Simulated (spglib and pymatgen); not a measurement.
**Cs2RbScCl6 in Fm-3m**

```cif
data_Cl24Cs8Rb4Sc4
_chemical_formula_sum 'Cs8 Rb4 Sc4 Cl24'
_space_group_name_H-M_alt 'Fm-3m'
_space_group_IT_number 225
_space_group_name_Hall '-F 4 2 3'
_cell_length_a 11.14961
_cell_length_b 11.14961
_cell_length_c 11.14961
_cell_angle_alpha 90.000
_cell_angle_beta 90.000
_cell_angle_gamma 90.000
loop_
_atom_site_label
_atom_site_type_symbol
_atom_site_symmetry_multiplicity
_atom_site_Wyckoff_symbol
_atom_site_fract_x
_atom_site_fract_y
_atom_site_fract_z
_atom_site_occupancy
Cs1 Cs 8 c 0.25000 0.25000 0.25000 1
Rb1 Rb 4 b 0.50000 0.50000 0.50000 1
Sc1 Sc 4 a 0.00000 0.00000 0.00000 1
Cl1 Cl 24 e 0.00000 0.00000 0.22323 1
```

Problem. What layers does a cut along (001) meet, and what is the surface unit cell?

Solution. Surface mesh 7.884 Å × 7.884 Å, angle 90.0°, area 62.16 Å². The stacking repeats (up to a lateral shift) every 5.575 Å. Layers (atoms within 0.1 Å grouped), per mesh:

```json
[
 {"layer": "1", "height (Å)": "0.00", "atoms": "Cl4 Rb Sc", "formal charge": "0", "gap to next (Å)": "2.49"},
 {"layer": "2", "height (Å)": "2.49", "atoms": "Cl", "formal charge": "-1", "gap to next (Å)": "0.30"},
 {"layer": "3", "height (Å)": "2.79", "atoms": "Cs2", "formal charge": "+2", "gap to next (Å)": "0.30"},
 {"layer": "4", "height (Å)": "3.09", "atoms": "Cl", "formal charge": "-1", "gap to next (Å)": "2.49"}
]
```

With formal charges Cs +1, Rb +1, Sc +3, Cl -1: the layers are charged, but a repeat unit that starts at layer 1 has no dipole, Tasker type II (non-polar for that cut).

Coordinates from mp-1112120 of the Materials Project (computed, not measured). (spglib and pymatgen; tolerance 0.01 Å.)
